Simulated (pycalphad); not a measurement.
Source of the numbers: pycalphad with the COST 507 light-alloy database (1999); pressure 1 atm. The database dates from 1999; later assessments differ in places, in temperatures and in the compounds included. Phase fractions are per mole of atoms. Kinetics are ignored, which matters at the lower temperatures.

Task: Give the equilibrium state of Al-8.98Li-0.27Cu (at.%) at 480 K.

Result: FCC_A1, fraction 0.844, with 2.4 Li, <0.01 Cu at.%; ALLI, fraction 0.132, with 47.1 Li, no Cu at.%; ALCULI_T2, fraction 0.024, with 32.0 Li, 11.0 Cu at.%.

Task: Give the equilibrium state of Al-8.98Li-0.27Cu (at.%) at 760 K.

Result: FCC_A1, fraction 0.998, with 8.9 Li, 0.25 Cu at.%; ALCULI_T2, fraction 0.002, with 32.0 Li, 11.0 Cu at.%.

Database names, with the compositions (at.%) that they take in these runs: ALCULI_T2: Al 57 Li 32 Cu 11; ALLI: Al 53 Li 47. FCC_A1 is fcc. An entry "none" or "no" means that the model of the phase leaves that element out.
